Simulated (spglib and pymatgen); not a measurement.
Space group Pm-3m (No. 221); a = 3.289 Å, b = 3.289 Å, c = 3.289 Å, α = 90.00°, β = 90.00°, γ = 90.00°

```csv
atom,site,symmetry,x,y,z
Sc,1b,m-3m,0.5000,0.5000,0.5000
Pt,1a,m-3m,0.0000,0.0000,0.0000
```

Problem. Decompose the zone-centre vibrations into irreducible representations and say which are IR or Raman active.

Solution. Point group m-3m, 2 atoms in the primitive cell, 6 modes. Γ = 2T1u. Acoustic: T1u. IR active: T1u. Raman active: none. Silent: none. (Labels as in phonopy's character tables, standard setting.)

The structure is the DFT-relaxed one (GGA, GGA+U or r2SCAN) of Materials Project entry mp-892. Worked out with spglib and pymatgen to 0.01 Å.
